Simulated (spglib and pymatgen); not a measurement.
**LuAlAu: one structure**

This cell was written in a non-standard basis with a shifted origin.

```cif
data_Al3Au3Lu3
_chemical_formula_sum 'Al3 Au3 Lu3'
_space_group_name_H-M_alt 'P 1'
_space_group_IT_number 1
_cell_length_a 7.09262
_cell_length_b 4.07113
_cell_length_c 7.09262
_cell_angle_alpha 90.000
_cell_angle_beta 120.000
_cell_angle_gamma 90.000
loop_
_space_group_symop_operation_xyz
  'x, y, z'
loop_
_atom_site_label
_atom_site_type_symbol
_atom_site_fract_x
_atom_site_fract_y
_atom_site_fract_z
_atom_site_occupancy
Al1 Al 0.65124 0.45071 0.07094 1
Al2 Al 0.41007 0.45071 0.58860 1
Al3 Al 0.16890 0.45071 0.82977 1
Au1 Au 0.41007 0.95071 0.82977 1
Au2 Au 0.74340 0.45071 0.49643 1
Au3 Au 0.07673 0.45071 0.16310 1
Lu1 Lu 0.82466 0.95071 0.82977 1
Lu2 Lu 0.41007 0.95071 0.24436 1
Lu3 Lu 0.99548 0.95071 0.41518 1
```

**Question.** Find the space group, the conventional cell and the occupied Wyckoff positions.

**Answer.** Hexagonal, point group -6m2, Pearson symbol hP9; the primitive cell holds 9 atoms. Sites, in one of the equivalent choices of origin:

Space group P-62m (No. 189); a = 7.093 Å, b = 7.093 Å, c = 4.071 Å, α = 90.00°, β = 90.00°, γ = 120.00°

| atom | site | symmetry | x | y | z |
|---|---|---|---|---|---|
| Lu | 3g | m2m | 0.4146 | 0.4146 | 0.5000 |
| Al | 3f | m2m | 0.0000 | 0.2412 | 0.0000 |
| Au | 2c | -6.. | 0.3333 | 0.6667 | 0.0000 |
| Au | 1b | -62m | 0.0000 | 0.0000 | 0.5000 |

Structure: Materials Project mp-1087480, relaxed with DFT. Worked out with spglib and pymatgen to 0.01 Å.
